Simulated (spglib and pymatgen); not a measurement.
This cell was written in a non-standard basis with a shifted origin.

```xyz
22
Lattice="-3.2979 8.1847 0.4483 1.9668 -14.2076 5.8779 9.7157 4.9618 -5.5721" Properties=species:S:1:pos:R:3 pbc="T T T"
Al     6.0544    -6.9750     2.6475
Al     0.8776     4.5431    -0.2961
Al     7.2138    -0.3109    -0.8676
Al     9.7715    -0.9443    -2.0508
Al    -1.6801     5.1766     0.8871
Al     4.0039    -3.0003     2.0667
Au     3.1912   -12.1389     4.8329
Au     1.1391    -8.1647     4.2489
Au     2.0776     6.2952    -1.8108
Au    10.1650    -6.0212    -0.5670
Au     2.4815     9.2471    -2.1486
Au     1.7741    -4.0021     3.0457
Au     5.6100    -5.0148     0.9850
Au     6.3174     8.2344    -4.2094
Au     6.1454     5.3505    -3.4066
Au    -0.7965    -6.7725     6.0374
Au     1.9461    -1.1183     2.2429
Au     6.0139    -2.0630     0.6471
Eu    -0.5346     1.5324     1.7884
Eu     8.6261     2.6998    -2.9521
Eu     4.3232     4.0133    -0.9977
Eu     3.7683     0.2189    -0.1660
```

Q: Determine the space group and list the independent atoms.

A: Trigonal, point group -3m, Pearson symbol hR22; the primitive cell holds 22 atoms. Sites, in one of the equivalent choices of origin:

Space group R-3c, hexagonal axes (No. 167); a = 8.485 Å, b = 8.485 Å, c = 22.059 Å, α = 90.00°, β = 90.00°, γ = 120.00°

```tsv
atom	site	symmetry	x	y	z
Eu	12c	3.	0.0000	0.0000	0.0889
Al	18e	.2	0.1965	0.1965	0.2500
Au	36f	1	0.0206	0.3140	0.1824
```

Coordinates from mp-1190659 of the Materials Project (computed, not measured). Worked out with spglib and pymatgen to 0.01 Å.
